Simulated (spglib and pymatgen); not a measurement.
## Li2RuF6: a form to analyse

Space group P4₂/mnm (No. 136); a = 4.580 Å, b = 4.580 Å, c = 9.094 Å, α = 90.00°, β = 90.00°, γ = 90.00°

```csv
atom,site,symmetry,x,y,z
Li,4e,2.mm,0.0000,0.0000,0.1684
Ru,2b,m.mm,0.0000,0.0000,0.5000
F,4f,m.2m,0.2071,0.2071,0.0000
F,8j,..m,0.1970,0.1970,0.3379
```

Q: Which lines does a powder of this crystal give with Cu Kα radiation (λ = 1.54184 Å)?

A: Simulated powder pattern, Cu Kα, λ = 1.54184 Å (kinematic, ideal powder, no thermal factors, no anomalous dispersion; the 30 strongest lines at most, above 1 %, up to 2θ = 90°):

| 2θ (°) | d (Å) | I/Imax (%) | hkl |
|---|---|---|---|
| 19.52 | 4.547 | 33 | (002) |
| 21.73 | 4.090 | 100 | (101) |
| 27.55 | 3.238 | 42 | (110) |
| 33.99 | 2.638 | 29 | (112) |
| 35.52 | 2.528 | 16 | (103) |
| 39.64 | 2.273 | 4.1 | (004) |
| 40.77 | 2.213 | 20 | (113) |
| 44.22 | 2.048 | 5.6 | (210) |
| 44.29 | 2.045 | 12 | (202) |
| 45.39 | 1.998 | 25 | (211) |
| 48.95 | 1.861 | 9.8 | (114) |
| 54.04 | 1.697 | 30 | (213) |
| 54.27 | 1.690 | 7.2 | (105) |
| 56.87 | 1.619 | 11 | (220) |
| 57.09 | 1.613 | 6.7 | (204) |
| 60.72 | 1.525 | 5.8 | (222) |
| 61.15 | 1.516 | 6.0 | (006) |
| 61.61 | 1.505 | 4.4 | (301) |
| 64.33 | 1.448 | 3.6 | (310) |
| 67.93 | 1.380 | 7.5 | (312) |
| 68.33 | 1.373 | 5.6 | (116) |
| 68.87 | 1.363 | 13 | (303) |
| 69.07 | 1.360 | 7.1 | (215) |
| 71.54 | 1.319 | 3.2 | (224) |
| 75.59 | 1.258 | 5.6 | (321) |
| 76.17 | 1.250 | 3.0 | (107) |
| 78.27 | 1.221 | 5.4 | (314) |
| 88.33 | 1.106 | 5.5 | (226) |
| 88.73 | 1.103 | 3.6 | (411) |
| 89.30 | 1.097 | 3.5 | (217) |

Coordinates from mp-976955 of the Materials Project (computed, not measured). (spglib and pymatgen; tolerance 0.01 Å.)
